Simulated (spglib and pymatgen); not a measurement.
Film: Rb2GeF6, P-3m1 (No. 164), a = b = 5.8186 Å, c = 4.7497 Å, α = β = 90.00°, γ = 120.00°.

Substrate: MgO, Fm-3m (No. 225), a = b = c = 4.1940 Å, α = β = γ = 90.00°; face (111).

How well do low-index faces of Rb2GeF6 match MgO (111)? Give a small common cell within about 3 % in length and 1 % in angle.

Several could match; the one computed here: lattice matching after Zur and McGill, cells up to 250 Å², about 3 % in length and 1 % in angle, strain as put on the film; geometry alone, chemistry at the interface ignored.

| film face | film meshes | substrate meshes | area (Å²) | side 1 (Å) | side 2 (Å) | angle (°) | strain 1 (%) | strain 2 (%) |
|---|---|---|---|---|---|---|---|---|
| (001) | 1 | 4 | 30.5 | 5.93 | 5.93 | 60.0 | +1.9 | +1.9 |
| (100) | none | – | – | – | – | – | – | – |
| (110) | 5 | 32 | 243.7 | 10.27 | 23.72 | 90.0 | +1.9 | -0.1 |
| (012) | 3 | 27 | 205.6 | 12.93 | 16.51 | 74.5 | +2.8 | +2.5 |

MgO: Structure: Materials Project mp-1265, relaxed with DFT.

Coordinates from mp-7949 of the Materials Project (computed, not measured). Worked out with spglib and pymatgen to 0.01 Å.
